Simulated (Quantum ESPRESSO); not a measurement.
## Quantum ESPRESSO run on IrO₂ (P4_2/mnm, 6 atoms in the cell): self-consistent single point

Computed with PBE, GBRV 1.5 ultrasoft (PBE) pseudopotentials (plane waves; Quantum ESPRESSO).

This input was run:

```fortran
&control
    calculation = 'scf'
    prefix = 'IrO2'
    outdir = './work'
    pseudo_dir = './'
    tprnfor = .true.
    tstress = .true.
/
&system
    ibrav = 6
    celldm(1) = 8.50376756
    celldm(3) = 0.7000000000
    nat = 6
    ntyp = 2
    ecutwfc = 40
    ecutrho = 320
    occupations = 'smearing'
    smearing = 'fermi-dirac'
    degauss = 0.0073499
/
&electrons
    conv_thr = 1.0e-11
    mixing_beta = 0.7
/
ATOMIC_SPECIES
Ir   192.2170  ir_pbe_v1.2.uspp.F.UPF
O     15.9990  o_pbe_v1.2.uspp.F.UPF
ATOMIC_POSITIONS angstrom
Ir    0.00000000    0.00000000    0.00000000
Ir    2.25000000    2.25000000    1.57500000
O     1.38600000    1.38600000    0.00000000
O     3.63600000    0.86400000    1.57500000
O     0.86400000    3.63600000    1.57500000
O     3.11400000    3.11400000    0.00000000
K_POINTS automatic
5 5 8  0 0 0
```

Log, with long lists cut:

```
     G-vector sticks info
     --------------------
     sticks:   dense  smooth     PW     G-vecs:    dense   smooth      PW
     Sum        1861     933    285                41605    14667    2481

     bravais-lattice index     =            6
     lattice parameter (alat)  =       8.5038  a.u.
     unit-cell volume          =     430.4594 (a.u.)^3
     number of atoms/cell      =            6
     number of atomic types    =            2
     number of electrons       =        54.00
     number of Kohn-Sham states=           32
     kinetic-energy cutoff     =      40.0000  Ry
     charge density cutoff     =     320.0000  Ry
     scf convergence threshold =      1.0E-11
     mixing beta               =       0.7000
     number of iterations used =            8  plain     mixing
     Exchange-correlation= SLA  PW   PBE  PBE
                           (   1   4   3   4   0   0   0)

     crystal axes: (cart. coord. in units of alat)
               a(1) = (   1.000000   0.000000   0.000000 )
               a(2) = (   0.000000   1.000000   0.000000 )
               a(3) = (   0.000000   0.000000   0.700000 )

     reciprocal axes: (cart. coord. in units 2 pi/alat)
               b(1) = (  1.000000  0.000000  0.000000 )
               b(2) = (  0.000000  1.000000  0.000000 )
               b(3) = (  0.000000  0.000000  1.428571 )

     ./ir_pbe_v1.2.uspp.F.UPF
     Pseudo is Ultrasoft + core correction, Zval = 15.0
     Using radial grid of  983 points,  7 beta functions with:
     Q(r) pseudized with  8 coefficients,  rinner =    1.400   1.400   1.400
                                                       1.400   1.400

     ./o_pbe_v1.2.uspp.F.UPF
     Pseudo is Ultrasoft + core correction, Zval =  6.0
     Using radial grid of  737 points,  5 beta functions with:
     Q(r) pseudized with  8 coefficients,  rinner =    0.900   0.900   0.900
                                                       0.900   0.900

     atomic species   valence    mass     pseudopotential
     Ir               15.00   192.21700     Ir( 1.00)
     O                 6.00    15.99900     O ( 1.00)

     16 Sym. Ops., with inversion, found ( 8 have fractional translation)

   Cartesian axes

     site n.     atom                  positions (alat units)
         1        Ir     tau(   1) = (   0.0000000   0.0000000   0.0000000  )
         2        Ir     tau(   2) = (   0.5000000   0.5000000   0.3500000  )
         3        O      tau(   3) = (   0.3080000   0.3080000   0.0000000  )
         4        O      tau(   4) = (   0.8080000   0.1920000   0.3500000  )
         5        O      tau(   5) = (   0.1920000   0.8080000   0.3500000  )
         6        O      tau(   6) = (   0.6920000   0.6920000   0.0000000  )

     number of k points=    30  Fermi-Dirac smearing, width (Ry)=  0.0073
                       cart. coord. in units 2pi/alat
        k(    1) = (   0.0000000   0.0000000   0.0000000), wk =   0.0100000
        k(    2) = (   0.0000000   0.0000000   0.1785714), wk =   0.0200000
        k(    3) = (   0.0000000   0.0000000   0.3571429), wk =   0.0200000
   [... 27 lines left out ...]

     Dense  grid:    41605 G-vectors     FFT dimensions: (  50,  50,  36)

     Smooth grid:    14667 G-vectors     FFT dimensions: (  36,  36,  24)

     Initial potential from superposition of free atoms

     starting charge      52.9999, renormalised to      54.0000

     negative rho (up, down):  7.449E-01 0.000E+00

     Self-consistent Calculation

     iteration #  1     ecut=    40.00 Ry     beta= 0.70
     Davidson diagonalization with overlap
     ethr =  1.00E-02,  avg # of iterations =  2.0

     negative rho (up, down):  6.086E-01 0.000E+00

     total energy              =    -490.34443921 Ry
     estimated scf accuracy    <       4.07941031 Ry

     iteration #  2     ecut=    40.00 Ry     beta= 0.70
     Davidson diagonalization with overlap
     ethr =  7.55E-03,  avg # of iterations =  2.9

     negative rho (up, down):  6.637E-01 0.000E+00

     total energy              =    -490.17802970 Ry
     estimated scf accuracy    <      12.40095588 Ry

     iteration #  3     ecut=    40.00 Ry     beta= 0.70
     Davidson diagonalization with overlap
     ethr =  7.55E-03,  avg # of iterations =  2.0

     negative rho (up, down):  6.427E-01 0.000E+00

     total energy              =    -492.50420981 Ry
     estimated scf accuracy    <       0.08781289 Ry

   [... 8 blocks of this kind left out ...]

     iteration # 12     ecut=    40.00 Ry     beta= 0.70
     Davidson diagonalization with overlap
     ethr =  1.37E-13,  avg # of iterations =  5.0

     negative rho (up, down):  6.454E-01 0.000E+00

     total energy              =    -492.51930061 Ry
     estimated scf accuracy    <          3.3E-11 Ry

     iteration # 13     ecut=    40.00 Ry     beta= 0.70
     Davidson diagonalization with overlap
     ethr =  1.00E-13,  avg # of iterations =  2.0

     negative rho (up, down):  6.454E-01 0.000E+00

     End of self-consistent calculation

          k = 0.0000 0.0000 0.0000 (  1851 PWs)   bands (ev):

   -36.2176 -36.2176 -36.0933 -36.0766 -35.9650 -35.9650  -7.0738  -5.8658
    -4.7602  -4.7602   4.2861   4.5084   6.1370   6.1370   6.2122   8.9895
     9.2176   9.2176  10.5297  11.1809  11.1809  11.5284  11.7350  11.7350
    11.7655  11.8470  11.9451  14.9701  15.4026  18.3625  18.3625  18.4728

          k = 0.0000 0.0000 0.1786 (  1836 PWs)   bands (ev):

   -36.2162 -36.2162 -36.1096 -36.0942 -35.9627 -35.9627  -6.9224  -5.7817
    -4.8482  -4.8482   4.5046   4.6667   6.2437   6.2437   6.3749   8.4046
     9.3606   9.3606   9.6703  10.3806  10.3806  11.5458  11.8889  12.0738
    12.0966  12.5418  12.5418  15.2410  15.3329  17.9599  17.9599  18.8844

   [... 28 blocks of this kind left out ...]

     the Fermi energy is    14.1615 ev

!    total energy              =    -492.51930061 Ry
     estimated scf accuracy    <          6.4E-14 Ry
     smearing contrib. (-TS)   =      -0.00741391 Ry
     internal energy E=F+TS    =    -492.51188670 Ry

     The total energy is F=E-TS. E is the sum of the following terms:
     one-electron contribution =     -98.05473842 Ry
     hartree contribution      =      87.00756998 Ry
     xc contribution           =    -129.81757090 Ry
     ewald contribution        =    -351.64714736 Ry

     convergence has been achieved in  13 iterations

     negative rho (up, down):  6.454E-01 0.000E+00

     Forces acting on atoms (cartesian axes, Ry/au):

     atom    1 type  1   force =     0.00000000    0.00000000   -0.00000000
     atom    2 type  1   force =     0.00000000    0.00000000   -0.00000000
     atom    3 type  2   force =    -0.00016585   -0.00016585   -0.00000000
     atom    4 type  2   force =    -0.00016585    0.00016585   -0.00000000
     atom    5 type  2   force =     0.00016585   -0.00016585   -0.00000000
     atom    6 type  2   force =     0.00016585    0.00016585   -0.00000000

     Total force =     0.000469     Total SCF correction =     0.000000

     negative rho (up, down):  6.454E-01 0.000E+00
          total   stress  (Ry/bohr**3)                   (kbar)     P=       77.11
   0.00045806   0.00000000   0.00000000           67.38        0.00        0.00
   0.00000000   0.00045806   0.00000000            0.00       67.38        0.00
   0.00000000   0.00000000   0.00065649            0.00        0.00       96.57

   JOB DONE.
```

The run converged in 13 iterations.

The starting cell has typed, rounded lattice constants, without a prior relaxation at this level. Spin polarisation is off. With a pressure of about 8 GPa the cell is away from its equilibrium volume at this level.

Cost on one core of a shared machine: roughly 50 s.
